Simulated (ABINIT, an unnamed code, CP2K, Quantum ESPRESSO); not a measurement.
**One structure in several programs: BaAuO₃ (Pm-3m, 5 atoms in the cell)**

Self-consistent single point.

```yaml
crystal:
  lattice:
    - [4.21168, 0.00000, 0.00000]
    - [0.00000, 4.21168, 0.00000]
    - [0.00000, 0.00000, 4.21168]
  atoms:
    - { symbol: Ba, position: [0.00000, 0.00000, 0.00000] }
    - { symbol: Au, position: [0.50000, 0.50000, 0.50000] }
    - { symbol: O, position: [0.50000, 0.50000, 0.00000] }
    - { symbol: O, position: [0.00000, 0.50000, 0.50000] }
    - { symbol: O, position: [0.50000, 0.00000, 0.50000] }
```

All programs got the same cell, k-point mesh and kind of occupations (in the unnamed code's words: kpoints.mp_grid.grid = 8 8 8; scf.occupations.method = fermi_dirac; scf.occupations.width = 0.1 eV); potentials, basis and cutoffs are each program's usual ones.

```tsv
code	model	pressure (GPa)	k-points	cutoff
unnamed code	LDA (PW92), PAW files made with PBE	-12.12	35	default
ABINIT	LDA (PW92), norm-conserving pseudopotentials (PseudoDojo nc-sr-04 LDA standard)	-12.00	35	42 Ha
CP2K	LDA (Pade form), GPW, DZVP-MOLOPT-SR-GTH basis, GTH-PADE potentials (GTH_POTENTIALS)	-5.79	260	grid 500 Ry
Quantum ESPRESSO	LDA (PZ), GBRV 1.5 ultrasoft (LDA) pseudopotentials	-10.80	35	40 Ry
```

The spread over the programs that give each value: pressure within 6.33 GPa.

The starting cell comes from a database of computed structures (which also holds hypothetical and non-ambient phases and stackings), without a prior relaxation at this level. On the unnamed code's run: Spin-orbit coupling is off. In the base run, with a pressure of about -12 GPa the cell is away from its equilibrium volume at this level.

Question: Why do the programs differ, and what cannot be compared?

Answer: Differences of this kind can come from the potentials, where these differ, and from what each basis and cutoff leave unconverged. The valence holds different numbers of electrons (unnamed code 47, ABINIT 47, CP2K 39, Quantum ESPRESSO 39). The zero of total energies and Fermi levels follows the potentials and each program's conventions, so they are not compared here. CP2K uses small atom-centred bases, whose incompleteness enters pressures, forces and empty levels differently from a plane-wave cutoff. The unnamed code's pressure is given at a fixed set of plane waves, as the other plane-wave codes print theirs; with its correction for the finite basis it is -11.67 GPa (the shift of 0.45 GPa shows how far the cutoff is from converged). The pressure of CP2K (cutoff grid 500 Ry) stands apart; its basis, cutoff or potentials may be behind it, which these runs do not show. The same LDA comes in different parametrisations, which differ slightly. The programs reduce the same mesh by symmetry to different extents, which changes the work and not the result.

Left out of this page: GPAW and FLEUR (not drawn, or without a comparable value).

Keys are those of the unnamed code.
